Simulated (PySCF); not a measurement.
Gas-phase reaction: 2 SnHCl + 4 HCl → 2 SnCl₃ + 3 H₂

Computed with PySCF (xtb for GFN2) and rigid-rotor harmonic-oscillator thermochemistry at 1 bar. † marks an energy on the PBE0/def2-TZVP geometry and frequencies; other levels use their own. MP2 and CCSD(T) freeze the core. Open shells (unrestricted): SnCl₃ (multiplicity 2); the rest are closed-shell singlets. GFN2 has no spin-polarisation term. Sn: scalar-relativistic def2 core potential, no spin-orbit coupling. SnHCl, SnCl₃: computed as isolated molecules; such fragments, hydroxides, amides, oligomers or adducts are transient or little studied in the gas. MP2 isn't extrapolated to the basis-set limit. CCSD(T) isn't extrapolated to the basis-set limit.

```csv
level,"ΔH°(298 K), kJ"
CCSD(T)/def2-SVP†,(withheld)
GFN2-xTB,-126
M06-2X/def2-TZVP†,-295
MP2/def2-SVP†,-214
PBE/def2-SVP,(withheld)
PBE/def2-TZVP†,-219
PBE0/def2-QZVP†,-203
r2SCAN/def2-TZVP†,-263
LDA/def2-TZVP†,(withheld)
ωB97M-V/def2-TZVP†,(withheld)
ωB97X-V/def2-TZVP†,-216
```

Problem. Fill in the missing entries.

Solution. 
- CCSD(T)/def2-SVP†, ΔH°(298 K), kJ: -169
- PBE/def2-SVP, ΔH°(298 K), kJ: -225
- LDA/def2-TZVP†, ΔH°(298 K), kJ: -222
- ωB97M-V/def2-TZVP†, ΔH°(298 K), kJ: -213
